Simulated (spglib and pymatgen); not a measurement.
Given:

```cif
data_Ag4F4O12S4
_chemical_formula_sum 'Ag4 S4 O12 F4'
_space_group_name_H-M_alt 'P 1'
_space_group_IT_number 1
_cell_length_a 5.48742
_cell_length_b 8.32894
_cell_length_c 7.82550
_cell_angle_alpha 90.000
_cell_angle_beta 94.347
_cell_angle_gamma 90.000
loop_
_space_group_symop_operation_xyz
  'x, y, z'
loop_
_atom_site_label
_atom_site_type_symbol
_atom_site_fract_x
_atom_site_fract_y
_atom_site_fract_z
_atom_site_occupancy
Ag1 Ag 0.21000 0.98440 0.20420 1
Ag2 Ag 0.79000 0.48440 0.79580 1
Ag3 Ag 0.78930 0.01100 0.78810 1
Ag4 Ag 0.21070 0.51100 0.21190 1
S1 S 0.72780 0.76550 0.34810 1
S2 S 0.27220 0.26550 0.65190 1
S3 S 0.68290 0.24920 0.17540 1
S4 S 0.31710 0.74920 0.82460 1
O1 O 0.78870 0.10110 0.11490 1
O2 O 0.21130 0.60110 0.88510 1
O3 O 0.21360 0.89780 0.88580 1
O4 O 0.78640 0.39780 0.11420 1
O5 O 0.49270 0.74720 0.24800 1
O6 O 0.50730 0.24720 0.75200 1
O7 O 0.94130 0.74740 0.24840 1
O8 O 0.05870 0.24740 0.75160 1
O9 O 0.41510 0.24810 0.17160 1
O10 O 0.58490 0.74810 0.82840 1
O11 O 0.74020 0.89510 0.47080 1
O12 O 0.25980 0.39510 0.52920 1
F1 F 0.76590 0.25030 0.37680 1
F2 F 0.23410 0.75030 0.62320 1
F3 F 0.26000 0.10290 0.53520 1
F4 F 0.74000 0.60290 0.46480 1
```

Q: Reduce this cell to its standard setting and name the space group.

A: Monoclinic, point group 2, Pearson symbol mP24; the primitive cell holds 24 atoms. Sites, in one of the equivalent choices of origin:

Space group P2₁ (No. 4); a = 5.4874 Å, b = 8.3289 Å, c = 7.8255 Å, α = 90.00°, β = 94.35°, γ = 90.00°

```json
[
 {"atom": "Ag", "site": "2a", "symmetry": "1", "x": "0.2100", "y": "0.9844", "z": "0.2042"},
 {"atom": "Ag", "site": "2a", "symmetry": "1", "x": "0.2107", "y": "0.5110", "z": "0.2119"},
 {"atom": "S", "site": "2a", "symmetry": "1", "x": "0.2722", "y": "0.2655", "z": "0.6519"},
 {"atom": "S", "site": "2a", "symmetry": "1", "x": "0.6829", "y": "0.2492", "z": "0.1754"},
 {"atom": "O", "site": "2a", "symmetry": "1", "x": "0.7887", "y": "0.1011", "z": "0.1149"},
 {"atom": "O", "site": "2a", "symmetry": "1", "x": "0.7864", "y": "0.3978", "z": "0.1142"},
 {"atom": "O", "site": "2a", "symmetry": "1", "x": "0.4927", "y": "0.7472", "z": "0.2480"},
 {"atom": "O", "site": "2a", "symmetry": "1", "x": "0.0587", "y": "0.2474", "z": "0.7516"},
 {"atom": "O", "site": "2a", "symmetry": "1", "x": "0.4151", "y": "0.2481", "z": "0.1716"},
 {"atom": "O", "site": "2a", "symmetry": "1", "x": "0.2598", "y": "0.3951", "z": "0.5292"},
 {"atom": "F", "site": "2a", "symmetry": "1", "x": "0.7659", "y": "0.2503", "z": "0.3768"},
 {"atom": "F", "site": "2a", "symmetry": "1", "x": "0.2600", "y": "0.1029", "z": "0.5352"}
]
```

The structure is the DFT-relaxed one (GGA, GGA+U or r2SCAN) of Materials Project entry mp-1229086. Analysis: spglib and pymatgen, 0.01 Å.
